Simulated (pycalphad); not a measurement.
## Freezing of Ti-Fe alloys with rising Fe

All values are pycalphad results on the COST 507 light-alloy database (1999) (1 atm), not direct measurements. These are 1990s assessments: newer ones move some temperatures and phases. Amounts are mole fractions of atoms.

Scheil-Gulliver runs (no diffusion in the solid, steps of 4 K) beside full equilibrium.

```
alloy              liquidus (°C)  Scheil, half solid (°C)  Scheil, 80 % solid (°C)  Scheil, invariant end (°C)  liquid left at that end  equilibrium solidus (°C)
-----------------  -------------  -----------------------  -----------------------  --------------------------  -----------------------  ------------------------
Ti-13.03Fe (at.%)           1410                     1288                     1139                        1076                     0.12                      1229
Ti-26.05Fe (at.%)           1124     at the invariant end     at the invariant end                        1076                     0.64                      1076
Ti-78.15Fe (at.%)           1380     at the invariant end     at the invariant end                        1291                     0.51                      1291
```
